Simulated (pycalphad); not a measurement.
All values are pycalphad results on the COST 507 light-alloy database (1999) (1 atm), not direct measurements. The database dates from 1999; later assessments differ in places, in temperatures and in the compounds included. Amounts are mole fractions of atoms. Kinetics are ignored, which matters at the lower temperatures.

### Question
Give the equilibrium state of Al-97.51W (wt.%) at 2750 K.

### Answer
```
T = 2750.00 K, P = 101325 Pa, N = 1 mol of atoms
G = -191475 J/mol, H = 75441 J/mol, S = 97.06 J/(mol K)  (SER reference)
chemical potentials (J/mol): Al -209653, W -188318
phase             fraction      x(Al)       x(W)
BCC_A2              0.8366     0.0529     0.9471
LIQUID              0.1634     0.6350     0.3650
```

### Question
Give the equilibrium state of Al-97.51W (wt.%) at 700 K.

### Answer
```
T = 700.00 K, P = 101325 Pa, N = 1 mol of atoms
G = -29349 J/mol, H = 8440 J/mol, S = 53.98 J/(mol K)  (SER reference)
chemical potentials (J/mol): Al -37488, W -27936
phase             fraction      x(Al)       x(W)
BCC_A2              0.8625     0.0440     0.9560
AL4W                0.1375     0.8000     0.2000
```

Database names, with the compositions (at.%) that they take in these runs: AL4W: Al 80 W 20. BCC_A2 is bcc.
